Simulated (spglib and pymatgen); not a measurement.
## Zr5ZnSn3 in P6₃/mcm

Space group P6₃/mcm (No. 193); a = b = 8.683 Å, c = 5.879 Å, α = β = 90.00°, γ = 120.00°

```
atom  site  symmetry       x       y       z
----  ----  --------  ------  ------  ------
Zr      4d       3.2  0.3333  0.6667  0.0000
Zr      6g       m2m  0.2671  0.2671  0.2500
Zn      2b      -3.m  0.0000  0.0000  0.0000
Sn      6g       m2m  0.6151  0.6151  0.2500
```

**Question.** List all atoms of the conventional cell.

**Answer.** 18 atoms, in fractional coordinates:

```tsv
atom	x	y	z
Zr	0.3333	0.6667	0.0000
Zr	0.3333	0.6667	0.5000
Zr	0.6667	0.3333	0.0000
Zr	0.6667	0.3333	0.5000
Zr	0.0000	0.2671	0.7500
Zr	0.0000	0.7329	0.2500
Zr	0.2671	0.0000	0.7500
Zr	0.2671	0.2671	0.2500
Zr	0.7329	0.0000	0.2500
Zr	0.7329	0.7329	0.7500
Zn	0.0000	0.0000	0.0000
Zn	0.0000	0.0000	0.5000
Sn	0.0000	0.3849	0.2500
Sn	0.0000	0.6151	0.7500
Sn	0.3849	0.0000	0.2500
Sn	0.3849	0.3849	0.7500
Sn	0.6151	0.0000	0.7500
Sn	0.6151	0.6151	0.2500
```

The structure is the DFT-relaxed one (GGA, GGA+U or r2SCAN) of Materials Project entry mp-1189981. Analysis: spglib and pymatgen, 0.01 Å.
